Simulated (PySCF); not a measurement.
Gas-phase reaction: GaBr + 4 H = GaH3 + HBr

Energies from PySCF, thermal terms from the rigid-rotor harmonic-oscillator model, ideal gas at 1 bar. † marks an energy on the PBE0/def2-TZVP geometry and frequencies. MP2 and CCSD(T) freeze the core. Open shells (unrestricted): H (multiplicity 2); the rest are closed-shell singlets. Br, Ga: all electrons, no relativistic terms. GaH3: computed as isolated molecules; such fragments, hydroxides, amides, oligomers or adducts are transient or little studied in the gas. MP2 isn't extrapolated to the basis-set limit; its ΔH°(298 K) is -678.1 kJ in def2-SVP and -709.5 kJ in def2-TZVPP. CCSD(T) isn't extrapolated to the basis-set limit; its ΔH°(298 K) is -719.4 kJ in def2-SVP and -753.3 kJ in def2-TZVPP. The harmonic model lacks anharmonicity and excited electronic states, which grow with temperature; levels with a mode under 35 cm⁻¹ are left out.

ΔH° and ΔS° at 298 K: CCSD(T)/def2-SVP† -719 kJ, -294 J/K; CCSD(T)/def2-TZVPP† -753 kJ, -294 J/K; MP2/def2-TZVPP† -709 kJ, -294 J/K; r2SCAN/def2-TZVP† -735 kJ, -294 J/K.

Question: With the heat capacities included, give log10 K (1 bar) at 800, 1200, 1600, 1800, 2500 K from CCSD(T)/def2-SVP†, CCSD(T)/def2-TZVPP†, MP2/def2-TZVPP†, r2SCAN/def2-TZVP†.

Answer: 
```
T (K)  CCSD(T)/def2-SVP†  CCSD(T)/def2-TZVPP†  MP2/def2-TZVPP†  r2SCAN/def2-TZVP†
-----  -----------------  -------------------  ---------------  -----------------
800                 30.9                 33.1             30.2               31.9
1200                14.7                 16.2             14.3               15.4
1600                 6.6                  7.7              6.3                7.1
1800                 3.9                  4.9              3.6                4.3
2500                -2.2                 -1.5             -2.5               -1.9
```
